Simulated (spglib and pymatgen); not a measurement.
Simulated powder pattern, Co Kα, λ = 1.79026 Å (kinematic, ideal powder, no thermal factors, no anomalous dispersion; the 14 strongest lines at most, above 1 %, up to 2θ = 90°):

| 2θ (°) | I/Imax (%) |
|---|---|
| 26.34 | 10 |
| 26.70 | 13 |
| 37.86 | 22 |
| 44.97 | 18 |
| 46.93 | 100 |
| 50.98 | 4.4 |
| 54.23 | 20 |
| 55.01 | 27 |
| 60.02 | 7.8 |
| 62.17 | 8.2 |
| 80.90 | 19 |
| 81.55 | 6.3 |
| 86.12 | 7.6 |
| 87.05 | 7.2 |

### Question
Which structure gives this pattern?
(A) Ge2Pt, Pnnm (No. 58), a = 5.7411 Å, b = 6.2216 Å, c = 2.9888 Å, α = β = γ = 90.00°
(B) AlPt3, I4/mcm (No. 140), a = b = 5.5288 Å, c = 7.9064 Å, α = β = γ = 90.00°
(C) AlPt, P2₁3 (No. 198), a = b = c = 4.8789 Å, α = β = γ = 90.00°
(D) AlPt3, P4/mbm (No. 127), a = b = 5.4824 Å, c = 7.8565 Å, α = β = γ = 90.00°

### Answer
D, AlPt3, P4/mbm (No. 127), a = b = 5.4824 Å, c = 7.8565 Å, α = β = γ = 90.00°

Other candidates: Ge2Pt, DFT-relaxed, Materials Project mp-1543; AlPt, DFT-relaxed, Materials Project mp-10904; AlPt3, DFT-relaxed, Materials Project mp-1080448.

Coordinates from mp-607111 of the Materials Project (computed, not measured). By spglib and pymatgen, symprec 0.01 Å.
